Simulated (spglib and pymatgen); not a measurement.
Space group P6₃/mmc (No. 194); a = 5.6280 Å, b = 5.6280 Å, c = 12.2878 Å, α = 90.00°, β = 90.00°, γ = 120.00°

| atom | site | symmetry | x | y | z |
|---|---|---|---|---|---|
| K | 2a | -3m. | 0.0000 | 0.0000 | 0.0000 |
| K | 2c | -6m2 | 0.3333 | 0.6667 | 0.2500 |
| Te | 4f | 3m. | 0.6667 | 0.3333 | 0.1354 |

Problem. Describe the stacking of atomic layers parallel to (001) and the surface mesh of an ideal cut.

Solution. Surface mesh 5.628 Å × 5.628 Å, angle 120.0°, area 27.43 Å². The stacking repeats (up to a lateral shift) every 12.288 Å. Layers (atoms within 0.1 Å grouped), per mesh:

| layer | height (Å) | atoms | gap to next (Å) |
|---|---|---|---|
| 1 | 0.00 | K | 1.66 |
| 2 | 1.66 | Te | 1.41 |
| 3 | 3.07 | K | 1.41 |
| 4 | 4.48 | Te | 1.66 |
| 5 | 6.14 | K | 1.66 |
| 6 | 7.81 | Te | 1.41 |
| 7 | 9.22 | K | 1.41 |
| 8 | 10.62 | Te | 1.66 |

Structure: Materials Project mp-2072, relaxed with DFT. Worked out with spglib and pymatgen to 0.01 Å.
